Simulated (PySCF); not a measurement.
**Computed properties of C₂H₁₁FSi₃, SMILES F[C@@H]([SiH3])[SiH2]C[SiH3]**

C₂H₁₁FSi₃, SMILES F[C@H]([SiH2]C[SiH3])[SiH3]. Geometry optimised at B3LYP-D3(BJ)/def2-SVP. The structure was generated by enumeration; whether it is a known compound was not checked. One conformer was computed; it need not be the lowest. All values are computed for the isolated molecule unless a solvent is named; none is compared with measurement here.

**Structure.** All 45 harmonic modes at B3LYP-D3(BJ)/def2-SVP (PySCF) are real, so it is a minimum. With heavy atoms numbered as in [F:1][C@@H:2]([SiH3:3])[SiH2:4][CH2:5][SiH3:6], the shortest bond between them is F1–C2 at 1.414 Å and the longest C2–Si4 at 1.907 Å.

**Vibrations.** The strongest infrared lines (harmonic, unscaled, degenerate partners summed) lie at 926 cm⁻¹ (225 km/mol, H 87 %, Si 10 %), 2228 cm⁻¹ (171 km/mol, H 98 %), 848 cm⁻¹ (168 km/mol, H 76 %, C 19 %). The softest mode is at 36 cm⁻¹ and the zero-point energy is 71.3 kcal/mol.

**Electronic structure.** CAM-B3LYP/def2-TZVP (PySCF) places the frontier levels at -9.51 and 0.88 eV, a gap of 10.39 eV, and gives a dipole moment of 2.08 D. PBE/def2-TZVP (PySCF) at the same geometry gives -6.79 and -0.99 eV, so its gap is 4.59 eV narrower. An orbital gap is neither the optical nor the fundamental gap.

**Excitations.** TDA-ωB97X/def2-SVPD (PySCF) has S1 at 7.23 eV (171 nm, f = 0.017, weak); the most intense of the 6 singlets computed lies at 8.46 eV (f = 0.09). T1 (TDA) is at 6.62 eV, 0.61 eV under S1. TDA-PBE/def2-SVPD (PySCF) puts S1 at 6.05 eV. No vertical singlet excitation falls in the visible range (under 3.1 eV).

**NMR.** GIAO shifts at PBE0/pcSseg-1 (PySCF) (non-relativistic, atoms alike by connectivity averaged): ¹³C from -12.2 to 80.8 ppm against TMS; ¹H from -0.1 to 5.2 ppm against TMS; ²⁹Si from -68.5 to -34.5 ppm against TMS; ¹⁹F at -299.2 ppm against CFCl3.

**Solvation.** SMD-PBE0/6-31G* (PySCF) gives 2.4 kcal/mol in water, -2.4 kcal/mol in tetrahydrofuran, -1.9 kcal/mol in n-hexane (1 M in both phases, gas-phase geometry); of these solvents tetrahydrofuran holds the molecule best.
